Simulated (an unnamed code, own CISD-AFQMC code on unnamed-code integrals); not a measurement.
H2BO, SMILES `[BH-]O` (excited triplet; H–B–O–H torsion 83°) (charge -1, multiplicity 3). This triplet is an excited state, 0.66 eV above the relaxed singlet at the level B3LYP/aug-cc-pVTZ // PBE0-D3(BJ)/def2-TZVPD (unnamed code).

Cartesian coordinates (Å):
```xyz
4

B      0.5712     0.3642    -0.2124
O     -0.7732     0.3485     0.2724
H      1.4574    -0.3893     0.1463
H     -1.2554    -0.3234    -0.2063
```
Charge -1, spin multiplicity 3.

Frozen-core correlation energies in aug-cc-pVDZ at a geometry from PBE0-D3(BJ)/def2-TZVPD, on an HF energy of -100.64933 Ha (<S^2> = 2.00). Wave-function levels are from the unnamed code, the walk from an own CISD-AFQMC code on the unnamed code integrals (time step 0.005/Ha, trial state from CCSD amplitudes, largest double 0.06).

```tsv
level	correlation energy (mHa)
MP2	-278.6
CCSD	-300.5
CCSD(T)	-310.0
```

What correlation energy does phaseless AFQMC give, and where does it lie among these levels?

-312.0 ± 0.3 mHa (one standard error). AFQMC minus each level: MP2 -33.3 mHa, CCSD -11.4 mHa, CCSD(T) -2.0 mHa.
